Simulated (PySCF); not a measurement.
Gas-phase reaction: SiCl2F2 + H2 → SiHF + 2 Cl + HF

Energies from PySCF, thermal terms from the rigid-rotor harmonic-oscillator model, ideal gas at 1 bar. † marks an energy on the PBE0/def2-TZVP geometry and frequencies; other levels use their own. CCSD(T) freezes the core. 6-31G* has spherical d functions here. Open shells (unrestricted): Cl (multiplicity 2, electronic degeneracy 6); the rest are closed-shell singlets. Spin-orbit splitting is ignored; it lowers the true energy and changes the entropy of Cl. B3LYP is the form with VWN-RPA correlation. SiHF: computed as isolated molecules; such fragments, hydroxides, amides, oligomers or adducts are transient or little studied in the gas. CCSD(T) isn't extrapolated to the basis-set limit; its ΔH°(298 K) is 851.5 kJ in def2-SVP and 919.3 kJ in def2-TZVPP. The harmonic model lacks anharmonicity and excited electronic states, which grow with temperature; levels with a mode under 35 cm⁻¹ are left out.

| level | ΔE electronic, kJ | ΔH°(298 K), kJ | ΔS°(298 K), J/K | ΔG°(1200 K), kJ |
|---|---|---|---|---|
| B3LYP/6-31G* | 921 | 920 | 296 | 571 |
| CCSD(T)/def2-SVP† | 852 | 851 | 296 | 503 |
| M06-2X/def2-TZVP† | 966 | 965 | 296 | 616 |
| PBE/def2-SVP | 937 | 936 | 293 | 591 |
| PBE/def2-TZVP† | 944 | 944 | 296 | 595 |
| PBE0/def2-SVP† | 922 | 921 | 296 | 572 |
| PBE0/def2-TZVP | 947 | 947 | 296 | 598 |
| r2SCAN/def2-TZVP† | 988 | 988 | 296 | 639 |
| ωB97M-V/def2-TZVP† | 957 | 957 | 296 | 608 |
ΔH° is lowest at CCSD(T)/def2-SVP† and highest at r2SCAN/def2-TZVP†. No reference value is set beside these.
